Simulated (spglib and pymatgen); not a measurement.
Simulated powder pattern, Cu Kα, λ = 1.54184 Å (kinematic, ideal powder, no thermal factors, no anomalous dispersion; the 14 strongest lines at most, above 1 %, up to 2θ = 90°):

| 2θ (°) | I/Imax (%) |
|---|---|
| 27.34 | 97 |
| 27.76 | 100 |
| 27.86 | 49 |
| 28.39 | 49 |
| 31.93 | 81 |
| 32.05 | 81 |
| 32.45 | 71 |
| 32.80 | 95 |
| 33.17 | 88 |
| 33.52 | 62 |
| 33.93 | 42 |
| 34.38 | 43 |
| 56.42 | 58 |
| 57.35 | 52 |

Problem. Which structure gives this pattern?
A) CaHo(FeO3)2, Pmn2₁ (No. 31), a = 7.6376 Å, b = 5.5607 Å, c = 5.3358 Å, α = β = γ = 90.00°
B) BaHoFe4O7, P2₁ (No. 4), a = 6.2891 Å, b = 9.3500 Å, c = 6.4084 Å, α = γ = 90.00°, β = 91.65°
C) BaHoFe4O7, I-4 (No. 82), a = b = 6.3395 Å, c = 9.3152 Å, α = β = γ = 90.00°
D) BaYFe2O5, Pmma (No. 51), a = 7.9488 Å, b = 3.9709 Å, c = 7.7035 Å, α = β = γ = 90.00°

Solution. B, BaHoFe4O7, P2₁ (No. 4), a = 6.2891 Å, b = 9.3500 Å, c = 6.4084 Å, α = γ = 90.00°, β = 91.65°

Other candidates: BaYFe2O5, DFT-relaxed, Materials Project mp-542205; CaHo(FeO3)2, DFT-relaxed, Materials Project mp-1041214; BaHoFe4O7, DFT-relaxed, Materials Project mp-1104176.

The structure is the DFT-relaxed one (GGA, GGA+U or r2SCAN) of Materials Project entry mp-1194202. (spglib and pymatgen; tolerance 0.01 Å.)
